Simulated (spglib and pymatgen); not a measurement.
Simulated powder pattern, Cu Kα, λ = 1.54184 Å (kinematic, ideal powder, no thermal factors, no anomalous dispersion; the 14 strongest lines at most, above 1 %, up to 2θ = 90°):

```json
[
 {"2θ (°)": "29.32", "I/Imax (%)": "100"},
 {"2θ (°)": "30.29", "I/Imax (%)": "82"},
 {"2θ (°)": "31.05", "I/Imax (%)": "54"},
 {"2θ (°)": "31.35", "I/Imax (%)": "22"},
 {"2θ (°)": "32.71", "I/Imax (%)": "15"},
 {"2θ (°)": "36.67", "I/Imax (%)": "17"},
 {"2θ (°)": "40.53", "I/Imax (%)": "13"},
 {"2θ (°)": "44.71", "I/Imax (%)": "33"},
 {"2θ (°)": "46.00", "I/Imax (%)": "16"},
 {"2θ (°)": "48.09", "I/Imax (%)": "14"},
 {"2θ (°)": "54.18", "I/Imax (%)": "18"},
 {"2θ (°)": "54.76", "I/Imax (%)": "16"},
 {"2θ (°)": "58.35", "I/Imax (%)": "17"},
 {"2θ (°)": "60.32", "I/Imax (%)": "12"}
]
```

**Question.** Which structure gives this pattern?
A. Ba5Dy8Zn4O21, I4/m (No. 87), a = b = 13.9034 Å, c = 5.7581 Å, α = β = γ = 90.00°
B. BaDy2ZnO5, Pnma (No. 62), a = 12.4454 Å, b = 5.7605 Å, c = 7.1500 Å, α = β = γ = 90.00°
C. BaDy2MnO5, Pnma (No. 62), a = 12.5166 Å, b = 5.8041 Å, c = 7.2140 Å, α = β = γ = 90.00°

**Answer.** B, BaDy2ZnO5, Pnma (No. 62), a = 12.4454 Å, b = 5.7605 Å, c = 7.1500 Å, α = β = γ = 90.00°

Other candidates: BaDy2MnO5, DFT-relaxed, Materials Project mp-541007; Ba5Dy8Zn4O21, DFT-relaxed, Materials Project mp-18296.

Coordinates from mp-6643 of the Materials Project (computed, not measured). By spglib and pymatgen, symprec 0.01 Å.
